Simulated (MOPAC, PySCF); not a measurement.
ClF3Si, SMILES `F[Si](F)(F)Cl`, neutral singlet in the gas phase. 

Z-matrix (Å, degrees):
```
Si
F 1 1.5664
F 1 1.5664 2 108.51
F 1 1.5664 2 108.51 3 117.73
Cl 1 2.0001 2 110.41 3 -121.14
```
Charge 0, spin multiplicity 1.

All levels are single points at this geometry (PBE0-D3(BJ)/def2-TZVP); Pople sets use spherical d functions. Orbital energies aren't observables, and empty levels follow the basis.

PM7 in MOPAC gives dipole (D) = 0.82.

**Question.** Estimate the dipole (D) from each of these levels: PBE-D3(BJ)/def2-TZVP in PySCF; PBE0-D3(BJ)/def2-TZVP in PySCF; M06-2X/6-31G* in PySCF; SVWN5/6-31G* in PySCF; PM3 in MOPAC.

**Answer.** 
```json
[
 {"level": "PBE-D3(BJ)/def2-TZVP in PySCF", "dipole (D)": "0.60"},
 {"level": "PBE0-D3(BJ)/def2-TZVP in PySCF", "dipole (D)": "0.65"},
 {"level": "M06-2X/6-31G* in PySCF", "dipole (D)": "0.21"},
 {"level": "SVWN5/6-31G* in PySCF", "dipole (D)": "0.22"},
 {"level": "PM3 in MOPAC", "dipole (D)": "1.25"}
]
```
